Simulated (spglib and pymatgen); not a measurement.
Space group P6₃/mmc (No. 194); a = 4.362 Å, b = 4.362 Å, c = 7.033 Å, α = 90.00°, β = 90.00°, γ = 120.00°

| atom | site | symmetry | x | y | z |
|---|---|---|---|---|---|
| Be | 2a | -3m. | 0.0000 | 0.0000 | 0.0000 |
| Be | 6h | mm2 | 0.3428 | 0.1714 | 0.2500 |
| V | 4f | 3m. | 0.3333 | 0.6667 | 0.0671 |

In the conventional cell, repeated periodically, the Be atom at (0.3428, 0.1714, 0.2500) of the first cell is removed; no atom relaxes.

Give the symmetry of the changed crystal and its independent sites.

Orthorhombic, point group mm2 (order 4, from 24), Pearson symbol oS22. Geometry alone; nothing is said of energy. Sites in one of the equivalent settings:

Space group Amm2 (No. 38); a = 7.033 Å, b = 4.362 Å, c = 7.554 Å, α = 90.00°, β = 90.00°, γ = 90.00°

| atom | site | symmetry | x | y | z |
|---|---|---|---|---|---|
| Be | 4c | .m. | 0.2500 | 0.0000 | 0.0000 |
| Be | 4e | m.. | 0.5000 | 0.2429 | 0.4143 |
| Be | 4d | m.. | 0.0000 | 0.2571 | 0.0857 |
| Be | 2a | mm2 | 0.0000 | 0.0000 | 0.8286 |
| V | 4c | .m. | 0.3171 | 0.0000 | 0.6667 |
| V | 4c | .m. | 0.1829 | 0.0000 | 0.3333 |

The structure is the DFT-relaxed one (GGA, GGA+U or r2SCAN) of Materials Project entry mp-11281. (spglib and pymatgen; tolerance 0.01 Å.)
